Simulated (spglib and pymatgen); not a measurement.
## Ti(SnO2)2 in P4₂/mbc

```cif
data_O16Sn8Ti4
_chemical_formula_sum 'Ti4 Sn8 O16'
_space_group_name_H-M_alt 'P42/mbc'
_space_group_IT_number 135
_space_group_name_Hall '-P 4c 2ab'
_cell_length_a 8.53329
_cell_length_b 8.53329
_cell_length_c 5.93016
_cell_angle_alpha 90.000
_cell_angle_beta 90.000
_cell_angle_gamma 90.000
loop_
_atom_site_label
_atom_site_type_symbol
_atom_site_symmetry_multiplicity
_atom_site_Wyckoff_symbol
_atom_site_fract_x
_atom_site_fract_y
_atom_site_fract_z
_atom_site_occupancy
Ti1 Ti 4 d 0.00000 0.50000 0.25000 1
Sn1 Sn 8 h 0.16276 0.14747 0.00000 1
O1 O 8 h 0.11977 0.40230 0.00000 1
O2 O 8 g 0.33643 0.16357 0.25000 1
```

Q: Decompose the zone-centre vibrations into irreducible representations and say which are IR or Raman active.

A: Point group 4/mmm, 28 atoms in the primitive cell, 84 modes. Γ = 5A1g + 7A2g + 7B1g + 5B2g + 9Eg + 3A1u + 5A2u + 5B1u + 3B2u + 13Eu. Acoustic: A2u + Eu. IR active: 4A2u + 12Eu. Raman active: 5A1g + 7B1g + 5B2g + 9Eg. Silent: 7A2g + 3A1u + 5B1u + 3B2u. (Labels as in phonopy's character tables, standard setting.)

Structure: Materials Project mp-18288, relaxed with DFT. (spglib and pymatgen; tolerance 0.01 Å.)
